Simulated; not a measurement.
H₄Si₂, charge -1, doublet, at the geometry of the source list (a state made from the parent by changing its charge; the spin is typed, not shown lowest) (a gas-phase anion, which may not be bound at this level). Base run: B3LYP/STO-3G.

Here is a job for the program.
Input for the program:
```yaml
crystal:
  periodic: [false, false, false]
  atoms:
    - {symbol: Si, position_ang: [-1.08440000, -0.03840000, -0.00870000]}
    - {symbol: Si, position_ang: [1.08440000, 0.03840000, 0.00870000]}
    - {symbol: H, position_ang: [-1.95470000, 1.12440000, -0.08410000]}
    - {symbol: H, position_ang: [-1.87120000, -1.26040000, 0.04670000]}
    - {symbol: H, position_ang: [1.95470000, -1.12440000, 0.08400000]}
    - {symbol: H, position_ang: [1.87120000, 1.26040000, -0.04670000]}
basis:
  gaussian:
    orbitals: STO-3G
hamiltonian:
  xc: b3lyp
total_charge: -1
magnetization: {spin_polarized: true, initial_magnetization: 1}
```

Variants of this job, named by their change:

```tsv
change	E (Eh)	SCF-reference <S^2>
base	-574.36078	0.752
functional = B97M-V	-574.29461	0.752
functional = B2GP-PLYP	-573.93947	0.754
functional = cam_b3lyp	-574.30060	0.752
functional = SVWN5	-571.93372	0.751
functional = b3lyp; dispersion = d4	-574.37067	0.752
functional = PBE0-DH	-574.05717	0.753
functional = wB97M-V	-574.37609	0.751
functional = r2scan	-574.30008	0.752
functional = b3lyp5	-574.23599	0.752
functional = pbe0; dispersion = d4	-574.11309	0.752
functional = pbe0	-574.10798	0.752
functional = blyp	-574.26799	0.751
```

Totals shift with the method and basis; they matter in differences.

A gas-phase anion may not be bound at this level; its values then depend on the basis.
